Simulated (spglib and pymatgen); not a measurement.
**Nd₆Mg₂₃C: one structure**

Space group Fm-3m (No. 225); a = b = c = 14.3632 Å, α = β = γ = 90.00°

```
atom  site  symmetry       x       y       z
----  ----  --------  ------  ------  ------
Nd     24e      4m.m  0.0000  0.0000  0.1835
Mg     32f       .3m  0.1713  0.1713  0.1713
Mg     32f       .3m  0.3798  0.3798  0.3798
Mg     24d      m.mm  0.0000  0.2500  0.2500
Mg      4b      m-3m  0.5000  0.5000  0.5000
C       4a      m-3m  0.0000  0.0000  0.0000
```

Task: Which lines does a powder of this crystal give with Mo Kα radiation (λ = 0.71073 Å)?

Result: Simulated powder pattern, Mo Kα, λ = 0.71073 Å (kinematic, ideal powder, no thermal factors, no anomalous dispersion; the 30 strongest lines at most, above 1 %, up to 2θ = 45°):

| 2θ (°) | d (Å) | I/Imax (%) | hkl |
|---|---|---|---|
| 4.91 | 8.293 | 46 | (111) |
| 5.67 | 7.182 | 23 | (200) |
| 9.83 | 4.146 | 23 | (222) |
| 11.36 | 3.591 | 14 | (400) |
| 12.38 | 3.295 | 39 | (331) |
| 13.92 | 2.932 | 36 | (422) |
| 14.77 | 2.764 | 100 | (511)+(333) |
| 16.09 | 2.539 | 26 | (440) |
| 17.07 | 2.394 | 31 | (600)+(442) |
| 20.35 | 2.011 | 20 | (551)+(711) |
| 20.55 | 1.992 | 12 | (640) |
| 21.91 | 1.870 | 7.2 | (731)+(553) |
| 23.37 | 1.755 | 16 | (733) |
| 24.24 | 1.693 | 38 | (822)+(660) |
| 24.75 | 1.659 | 20 | (751)+(555) |
| 26.21 | 1.567 | 20 | (842) |
| 28.50 | 1.444 | 27 | (933)+(755) |
| 29.66 | 1.389 | 5.6 | (773)+(951) |
| 29.80 | 1.382 | 8.0 | (666)+(10 2 2) |
| 31.85 | 1.295 | 6.2 | (11 1 1)+(775) |
| 33.03 | 1.250 | 10 | (882)+(10 4 4) |
| 33.54 | 1.232 | 5.2 | (10 6 0)+(866) |
| 34.54 | 1.197 | 7.6 | (884)+(12 0 0) |
| 34.91 | 1.185 | 10 | (11 5 1)+(777) |
| 37.75 | 1.098 | 15 | (11 5 5)+(993) |
| 37.87 | 1.095 | 5.3 | (10 6 6) |
| 38.66 | 1.074 | 5.8 | (13 3 1)+(977) |
| 38.77 | 1.071 | 6.7 | (12 6 0)+(10 8 4) |
| 42.65 | 0.977 | 7.1 | (14 4 2)+(12 6 6) |
| 43.77 | 0.953 | 5.5 | (13 7 3)+(11 9 5) |

Structure: Materials Project mp-1192447, relaxed with DFT. Worked out with spglib and pymatgen to 0.01 Å.
